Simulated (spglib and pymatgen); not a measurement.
Total pair distribution g(r) of the ideal crystal, all pairs weighted alike, broadened by a Gaussian of σ = 0.08 Å:

```json
[
 {"r (Å)": "2.1", "g(r)": "0.00"},
 {"r (Å)": "2.2", "g(r)": "0.01"},
 {"r (Å)": "2.3", "g(r)": "0.23"},
 {"r (Å)": "2.4", "g(r)": "1.85"},
 {"r (Å)": "2.5", "g(r)": "4.32"},
 {"r (Å)": "2.6", "g(r)": "3.60"},
 {"r (Å)": "2.7", "g(r)": "1.01"},
 {"r (Å)": "2.8", "g(r)": "0.24"},
 {"r (Å)": "2.9", "g(r)": "0.58"},
 {"r (Å)": "3.0", "g(r)": "1.14"},
 {"r (Å)": "3.1", "g(r)": "1.79"},
 {"r (Å)": "3.2", "g(r)": "1.34"},
 {"r (Å)": "3.3", "g(r)": "0.65"},
 {"r (Å)": "3.4", "g(r)": "0.91"},
 {"r (Å)": "3.5", "g(r)": "0.98"},
 {"r (Å)": "3.6", "g(r)": "0.90"},
 {"r (Å)": "3.7", "g(r)": "0.97"},
 {"r (Å)": "3.8", "g(r)": "1.28"},
 {"r (Å)": "3.9", "g(r)": "0.96"},
 {"r (Å)": "4.0", "g(r)": "0.57"},
 {"r (Å)": "4.1", "g(r)": "0.32"},
 {"r (Å)": "4.2", "g(r)": "0.48"},
 {"r (Å)": "4.3", "g(r)": "0.94"},
 {"r (Å)": "4.4", "g(r)": "0.59"},
 {"r (Å)": "4.5", "g(r)": "0.67"},
 {"r (Å)": "4.6", "g(r)": "0.93"},
 {"r (Å)": "4.7", "g(r)": "1.02"},
 {"r (Å)": "4.8", "g(r)": "1.75"},
 {"r (Å)": "4.9", "g(r)": "2.24"},
 {"r (Å)": "5.0", "g(r)": "1.23"},
 {"r (Å)": "5.1", "g(r)": "0.43"},
 {"r (Å)": "5.2", "g(r)": "0.29"},
 {"r (Å)": "5.3", "g(r)": "0.54"},
 {"r (Å)": "5.4", "g(r)": "1.57"},
 {"r (Å)": "5.5", "g(r)": "1.52"},
 {"r (Å)": "5.6", "g(r)": "1.30"},
 {"r (Å)": "5.7", "g(r)": "1.20"},
 {"r (Å)": "5.8", "g(r)": "0.38"},
 {"r (Å)": "5.9", "g(r)": "0.04"},
 {"r (Å)": "6.0", "g(r)": "0.17"}
]
```

Task: Which structure gives this pair distribution?
A. Rb2H6Pt, Fm-3m (No. 225), a = b = c = 8.5216 Å, α = β = γ = 90.00°
B. Rb(GePt)4, I4 (No. 79), a = b = 8.7088 Å, c = 4.7730 Å, α = β = γ = 90.00°
C. RbGeCl3, P2₁/m (No. 11), a = 5.8344 Å, b = 6.9879 Å, c = 7.9529 Å, α = γ = 90.00°, β = 105.88°
D. Rb2H4Pt, P4₂/mnm (No. 136), a = b = 5.8618 Å, c = 8.4044 Å, α = β = γ = 90.00°

Result: B, Rb(GePt)4, I4 (No. 79), a = b = 8.7088 Å, c = 4.7730 Å, α = β = γ = 90.00°

Other candidates: Rb2H4Pt, DFT-relaxed, Materials Project mp-642735; RbGeCl3, DFT-relaxed, Materials Project mp-27369; Rb2H6Pt, DFT-relaxed, Materials Project mp-643101.

The structure is the DFT-relaxed one (GGA, GGA+U or r2SCAN) of Materials Project entry mp-1219661. Worked out with spglib and pymatgen to 0.01 Å.
